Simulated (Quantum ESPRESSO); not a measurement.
Field gradients of K₃NaH₄ from the PAW reconstruction of the field gradient on a scalar-relativistic PBE ground state (a modified build of Quantum ESPRESSO, JTH datasets), 30 Ha, k-mesh 4×4×4 through Γ:

```
CELL_PARAMETERS angstrom
      5.55111     0.00000     0.00000
      0.00000     5.55111     0.00000
      0.00000     0.00000     5.46826
ATOMIC_POSITIONS crystal
  K  0.00000 0.00000 0.50000
  K  0.50000 0.00000 0.00000
  K  0.00000 0.50000 0.00000
  Na 0.50000 0.50000 0.50000
  H  0.00000 0.00000 0.00000
  H  0.50000 0.50000 0.00000
  H  0.00000 0.50000 0.50000
  H  0.50000 0.00000 0.50000
```
The cell was made here from a computed Materials Project entry: strained by -1 % along the cube axis and by +0.5 % across it, atoms relaxed (PBE without dispersion, pw.x of Quantum ESPRESSO, symmetry kept). The parent is K3NaH4 in Pm-3m; whether this form has been observed was not checked. Stability against distortions was not tested.

Vzz is the sum of three terms, each taken along its main axis: the smooth valence density, the ions (nucleus and frozen core) with the augmentation charges of all other spheres, and the all-electron minus smooth density in the atom's own sphere. The split hangs on the datasets.  Cores are frozen. Against all-electron runs on small test molecules, this scheme's |Vzz| missed by +10 % on K.

| site | smooth valence density | ions and other spheres | own sphere | Vzz (a.u.) |
|---|---|---|---|---|
| K1 (atom 1) | -0.027 | 0.026 | … | … |
| K2 (atoms 2, 3) | 0.008 | -0.010 | … | … |

What belongs in the gaps?


- K1 (atom 1), own sphere: -0.029
- K1 (atom 1), Vzz (a.u.): -0.030
- K2 (atoms 2, 3), own sphere: -0.031
- K2 (atoms 2, 3), Vzz (a.u.): -0.033
